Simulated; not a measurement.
Process, species as SMILES: O(C)C=[OH+] → CC(O)=[OH+]

Wanted: isomerisation energy (electronic), in kcal/mol. Terms: valence correlation only; LANL2DZ all-electron up to Ne; no spin-orbit coupling; non-relativistic; six Cartesian d functions in 6-31G* and its kin unless marked 5d; 6-311+G** with 5d; dispersion terms only where a functional's name holds one. CBS marks a two-point X^-3 extrapolation of the correlation energy; Hartree-Fock from the larger set. [CCSD(T)-MP2]/basis is that difference in the basis named. Ab initio and DFT rows: single points at B3LYP-D3(BJ) geometries.

Coupled cluster is a level with limits of its own, used here on species with T1 under 0.025 (0.045 for open shells) and stable references: RI-MP2/CBS(cc-pVTZ,cc-pVQZ)+[CCSD(T)-MP2]/cc-pVTZ.

Value to compare with, RI-MP2/CBS(cc-pVTZ,cc-pVQZ)+[CCSD(T)-MP2]/cc-pVTZ: -18.0 kcal/mol.

```
level           program  isomerisation energy (electronic) (kcal/mol)  difference
--------------  -------  --------------------------------------------  ----------
PBE/STO-3G      unnamed                                          -8.1         9.9
PBE/3-21G       unnamed                                         -14.1         3.9
PBE/LANL2DZ     unnamed                                         -16.6         1.4
PBE/6-31G*      unnamed                                         -15.2         2.8
PBE/def2-SVP    unnamed                                         -19.2        -1.2
PBE/6-311+G**   unnamed                                         -19.0        -1.0
PBE/def2-TZVPD  unnamed                                         -18.7        -0.7
```

Among the 6 habitual levels, PBE/STO-3G lies farthest from RI-MP2/CBS(cc-pVTZ,cc-pVQZ)+[CCSD(T)-MP2]/cc-pVTZ (9.9 kcal/mol); 4 of 6 lie above it, and their mean absolute difference is 3.4 kcal/mol, the median 2.1. One case shows no general order.

The sets are all those run for this method; runs whose electronic state is in doubt are left out.
